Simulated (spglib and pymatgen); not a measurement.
Simulated powder pattern, Cu Kα, λ = 1.54184 Å (kinematic, ideal powder, no thermal factors, no anomalous dispersion; the 14 strongest lines at most, above 1 %, up to 2θ = 90°):

```csv
2θ (°),I/Imax (%)
26.33,9.5
29.57,28
30.06,26
32.62,100
35.13,35
35.55,45
37.58,41
54.20,13
56.34,15
56.92,12
59.84,14
60.40,15
72.85,9.8
88.15,9.9
```

Task: Which structure gives this pattern?
(A) TmFeO3, Pnma (No. 62), a = 5.6118 Å, b = 7.6727 Å, c = 5.2725 Å, α = β = γ = 90.00°
(B) Tm12In2Fe3, I4/mmm (No. 139), a = b = 9.5730 Å, c = 9.3835 Å, α = β = γ = 90.00°
(C) TmFeGe2, Cmcm (No. 63), a = 4.0688 Å, b = 16.7366 Å, c = 4.1651 Å, α = β = γ = 90.00°
(D) Tm5(In2Pd)2, Pbam (No. 55), a = 8.0637 Å, b = 18.0844 Å, c = 3.5860 Å, α = β = γ = 90.00°

Result: B, Tm12In2Fe3, I4/mmm (No. 139), a = b = 9.5730 Å, c = 9.3835 Å, α = β = γ = 90.00°

Other candidates: TmFeO3, DFT-relaxed, Materials Project mp-20651; TmFeGe2, DFT-relaxed, Materials Project mp-971806; Tm5(In2Pd)2, DFT-relaxed, Materials Project mp-1191268.

Coordinates from mp-1208192 of the Materials Project (computed, not measured). Worked out with spglib and pymatgen to 0.01 Å.
